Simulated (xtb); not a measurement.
H₄O₄Zr, charge -1, doublet, at a GFN2-xTB geometry (such geometries of metal compounds can be far from the true shape) (the multiplicity is a formal guess). Base run: xtb with GFN2-xTB.

Geometry (Å):
```xyz
9

Zr     0.0000     0.0000     0.0000
O      1.8385     0.1614    -0.6927
H      2.1616     0.9800    -0.2728
O      0.5062     0.2757     1.8851
H      1.2488    -0.3442     2.0072
O     -1.0916     1.0841    -1.2325
H     -1.2984     0.4593    -1.9520
O     -1.2531    -1.5212     0.0401
H     -2.1120    -1.0951     0.2176
```
Charge -1, spin multiplicity 2.
All else is at xtb's defaults.
Base energy -20.18823 Eh.

Variants of this job, named by their change:

```tsv
change	ΔE vs base (mEh)	G_solv (kcal/mol)	SCF cycles
base	0.000	-	10
gbsa = methanol	-94.604	-60.46	10
etemp = 5000	-14.640	-	10
acc = 0.0001	0.000	-	14
etemp = 1000	-0.062	-	10
gbsa = chcl3	-60.687	-38.26	10
acc = 0.1	0.000	-	11
alpb = thf	-79.586	-50.90	10
alpb = dmso	-101.0	-65.03	10
alpb = benzene	-89.134	-56.18	10
```

ALPB and GBSA are two models with their own fitted parameters for each solvent, which aren't always the measured dielectric constant.
